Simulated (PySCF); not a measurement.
Gas-phase reaction: 5 C2H5OH ⇌ C2H2 (acetylene) + 5 CH3OH + C3H8

Computed with PySCF and rigid-rotor harmonic-oscillator thermochemistry at 1 bar. The comparison is the NASA 1993 polynomial table, which mixes measured and estimated data. † marks an energy on the PBE0/def2-TZVP geometry and frequencies. MP2 and CCSD(T) freeze the core. All species are closed-shell singlets. MP2 isn't extrapolated to the basis-set limit. CCSD(T) isn't extrapolated to the basis-set limit.

```csv
level,"ΔH°(298 K), kJ"
table,293.6
BLYP/def2-TZVP†,244.2
CCSD(T)/def2-TZVPP†,291.8
HF/def2-TZVP†,…
MP2/def2-TZVPP†,295.5
r2SCAN/def2-TZVP†,…
LDA/def2-TZVP†,…
ωB97X-V/def2-TZVP†,…
```

**Question.** Some entries are withheld; supply them.

**Answer.** 
- HF/def2-TZVP†, ΔH°(298 K), kJ: 256.1
- r2SCAN/def2-TZVP†, ΔH°(298 K), kJ: 321.8
- LDA/def2-TZVP†, ΔH°(298 K), kJ: 404.7
- ωB97X-V/def2-TZVP†, ΔH°(298 K), kJ: 324.1
